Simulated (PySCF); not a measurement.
Isomers of C3H4O2. All species are isolated molecules in the gas phase. One relaxed conformer stands for each flexible species; it need not be the lowest. Strings in code marks are SMILES.

B3LYP has the VWN-RPA correlation part, as in Gaussian. Excitations are Tamm–Dancoff values on a coarser integration grid. The basis has no diffuse functions, so Rydberg states are missing or too high.

A: `C=CC(=O)O` (C–C–C–O torsion 180°, O–C–O–H torsion 0°)
B: `C1=COCO1`
C: `OC1(O)C=C1` (H–O–C–O torsion -53°, O–C–O–H torsion -53°)
D: `O=C/C=C\O` (O–C–C–C torsion 0°, C–C–O–H torsion 0°)
E: `O=C=CCO`
F: `OCC1=CO1`

Problem. Rank these by T1 excitation (TDA) (lowest first), as B3LYP-D3(BJ)/def2-TZVP (PySCF 2.14.0) gives it.

Solution. F (2.78 eV), D (3.18 eV), E (3.42 eV), B (3.78 eV), A (3.94 eV), C (4.68 eV)
